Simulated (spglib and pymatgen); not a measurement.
Simulated powder pattern, Fe Kα, λ = 1.93735 Å (kinematic, ideal powder, no thermal factors, no anomalous dispersion; the 14 strongest lines at most, above 1 %, up to 2θ = 90°):

| 2θ (°) | I/Imax (%) |
|---|---|
| 16.29 | 56 |
| 23.12 | 35 |
| 28.02 | 33 |
| 30.05 | 36 |
| 30.49 | 54 |
| 30.61 | 81 |
| 31.26 | 100 |
| 32.97 | 36 |
| 34.40 | 36 |
| 37.17 | 66 |
| 38.25 | 34 |
| 41.87 | 36 |
| 46.66 | 33 |
| 53.07 | 28 |

To which candidate does the pattern belong?
A. Sm2CoTe2(SO7)2, P-1 (No. 2), a = 5.3717 Å, b = 8.0247 Å, c = 8.2977 Å, α = 64.34°, β = 72.91°, γ = 86.20°
B. Tb2CoTe2(SO7)2, P-1 (No. 2), a = 5.2513 Å, b = 7.8064 Å, c = 8.0634 Å, α = 64.08°, β = 72.81°, γ = 85.71°
C. Dy2CoTe2(SO7)2, P-1 (No. 2), a = 5.3012 Å, b = 7.9186 Å, c = 8.2005 Å, α = 64.24°, β = 73.07°, γ = 85.71°
D. Eu2CoTe2(SO7)2, P-1 (No. 2), a = 5.3039 Å, b = 8.0627 Å, c = 8.3464 Å, α = 63.40°, β = 73.81°, γ = 86.40°

D, Eu2CoTe2(SO7)2, P-1 (No. 2), a = 5.3039 Å, b = 8.0627 Å, c = 8.3464 Å, α = 63.40°, β = 73.81°, γ = 86.40°

Other candidates: Sm2CoTe2(SO7)2, DFT-relaxed, Materials Project mp-1190452; Tb2CoTe2(SO7)2, DFT-relaxed, Materials Project mp-1190385; Dy2CoTe2(SO7)2, DFT-relaxed, Materials Project mp-1190177.

Structure: Materials Project mp-1190438, relaxed with DFT. Analysis: spglib and pymatgen, 0.01 Å.
